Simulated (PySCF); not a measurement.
Gas-phase reaction: NH3 + N2 + 3 SiH2Cl2 ⇌ 2 SiCl3NH2 + H3SiNH2

Energies from PySCF (xtb for GFN2), thermal terms from the rigid-rotor harmonic-oscillator model, ideal gas at 1 bar. † marks an energy on the PBE0/def2-TZVP geometry and frequencies; other levels use their own. MP2 freezes the core. 6-31G* has spherical d functions here. All species are closed-shell singlets. SiCl3NH2, H3SiNH2: computed as isolated molecules; such fragments, hydroxides, amides, oligomers or adducts are transient or little studied in the gas. MP2 isn't extrapolated to the basis-set limit; its ΔH°(298 K) is -205.6 kJ in def2-SVP and -260.2 kJ in def2-TZVPP. The harmonic model lacks anharmonicity and excited electronic states, which grow with temperature; levels with a mode under 35 cm⁻¹ are left out. Internal rotation in SiCl3NH2, H3SiNH2 is treated as a harmonic vibration of one conformer, which makes the entropy rough.

ΔH° and ΔS° at 298 K: BLYP/def2-TZVP† -184 kJ, -261 J/K; GFN2-xTB -278 kJ, -258 J/K; HF/6-31G* -140 kJ, -266 J/K; MP2/def2-SVP† -206 kJ, -261 J/K; MP2/def2-TZVPP† -260 kJ, -261 J/K.

Question: With the heat capacities included, give log10 K (1 bar) at 600, 800, 1000, 1200, 1600 K from BLYP/def2-TZVP†, GFN2-xTB, HF/6-31G*, MP2/def2-SVP†, MP2/def2-TZVPP†.

Answer: 
```json
[
 {"T (K)": "600", "BLYP/def2-TZVP†": "2.7", "GFN2-xTB": "10.9", "HF/6-31G*": "-1.4", "MP2/def2-SVP†": "4.5", "MP2/def2-TZVPP†": "9.3"},
 {"T (K)": "800", "BLYP/def2-TZVP†": "-1.1", "GFN2-xTB": "5.1", "HF/6-31G*": "-4.2", "MP2/def2-SVP†": "0.3", "MP2/def2-TZVPP†": "3.8"},
 {"T (K)": "1000", "BLYP/def2-TZVP†": "-3.3", "GFN2-xTB": "1.6", "HF/6-31G*": "-5.8", "MP2/def2-SVP†": "-2.2", "MP2/def2-TZVPP†": "0.6"},
 {"T (K)": "1200", "BLYP/def2-TZVP†": "-4.8", "GFN2-xTB": "-0.6", "HF/6-31G*": "-6.9", "MP2/def2-SVP†": "-3.8", "MP2/def2-TZVPP†": "-1.4"},
 {"T (K)": "1600", "BLYP/def2-TZVP†": "-6.5", "GFN2-xTB": "-3.4", "HF/6-31G*": "-8.1", "MP2/def2-SVP†": "-5.8", "MP2/def2-TZVPP†": "-4.0"}
]
```
